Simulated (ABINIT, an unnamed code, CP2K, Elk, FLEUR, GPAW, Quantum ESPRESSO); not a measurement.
# YSI (P1, 3 atoms in the cell) computed with different codes at matched settings

Self-consistent single point.

```
CELL_PARAMETERS angstrom
      4.54373     0.00000     0.00000
     -2.27187     3.93499     0.00000
      0.00000     0.00000     5.14258
ATOMIC_POSITIONS crystal
  Y  0.00478 0.00802 0.01094
  S  0.33640 0.66848 0.99976
  I  0.65882 0.32350 0.48929
```

All programs got the same cell, k-point mesh and kind of occupations (in the unnamed code's words: kpoints.mp_grid.grid = 4 4 4; scf.occupations.method = fermi_dirac; scf.occupations.width = 0.02 eV); potentials, basis and cutoffs are each program's usual ones.

| code | model | pressure (GPa) | largest force (eV/Å) | gap on the mesh (eV) | k-points | cutoff |
|---|---|---|---|---|---|---|
| ABINIT | PBEsol, norm-conserving pseudopotentials (PseudoDojo nc-sr-04 PBEsol standard) | -2.55 | 0.240 | 1.215 | 36 | 980 eV |
| Elk | PBEsol, all-electron FP-LAPW, Elk's shipped species files, APW+lo basis with extra local orbitals | – | – | 1.213 | 64 | rgkmax 7.5 |
| CP2K | PBEsol, GPW, DZVP-MOLOPT-SR-GTH basis, GTH-PBE potentials (GTH_POTENTIALS) | -2.36 | 0.251 | 1.188 | 36 | grid 500 Ry |
| FLEUR | PBEsol, all-electron FLAPW (FLEUR), scalar-relativistic valence | – | 0.240 | 1.222 | 36 | Kmax 4.4 1/bohr |
| Quantum ESPRESSO | PBEsol, GBRV 1.5 ultrasoft (PBESOL) pseudopotentials | -2.59 | 0.239 | 1.216 | 36 | 40 Ry |
| GPAW | PBEsol, GPAW PAW datasets PBEsol (made by gpaw-setup) | -2.64 | 0.239 | 1.216 | 36 | 550 eV |
| unnamed code | PBEsol, PAW files made with PBE | -2.54 | 0.239 | 1.216 | 36 | default |

Size of the force on each atom (eV/Å): Sizes of forces hide their directions.

```
code                 Y1     S2     I3
----------------  -----  -----  -----
ABINIT            0.240  0.203  0.056
CP2K              0.251  0.215  0.064
FLEUR             0.240  0.204  0.055
Quantum ESPRESSO  0.239  0.202  0.056
GPAW              0.239  0.203  0.056
unnamed           0.239  0.202  0.055
```

A dash marks a value that a program does not give, or that is left out as unsure.

Gaps are read on the mesh. Another mesh or the band path gives a smaller gap, so these values are not converged in the mesh.

The spread over the programs that give each value: pressure within 0.28 GPa; largest force within 0.012 eV/Å; gap on the mesh within 0.034 eV.

The starting cell comes from a database of computed structures (which also holds hypothetical and non-ambient phases and stackings), without a prior relaxation at this level. Its atoms were displaced at random from the sites of space group no. 187. On the unnamed code's run: Spin-orbit coupling is off. Another mesh or the band path of this cell gives a smaller gap, so this value is not converged in the mesh.

Question: Why do the programs differ, and what cannot be compared?

Answer: Differences of this kind can come from the potentials, where these differ, and from what each basis and cutoff leave unconverged. The valence holds different numbers of electrons (ABINIT 24, CP2K 24, FLEUR 34, Quantum ESPRESSO 24, GPAW 24, the unnamed code 34). The zero of total energies and Fermi levels follows the potentials and each program's conventions, so they are not compared here. CP2K uses small atom-centred bases, whose incompleteness enters pressures, forces and empty levels differently from a plane-wave cutoff. Elk and FLEUR treat all electrons, but the usual bases taken here (sphere radii, linearisation, local orbitals, empty states) were not tested for convergence, so the values are no reference for the others. The unnamed code's pressure is given at a fixed set of plane waves, as the other plane-wave codes print theirs. The programs reduce the same mesh by symmetry to different extents, which changes the work and not the result.

Keys are those of the unnamed code.
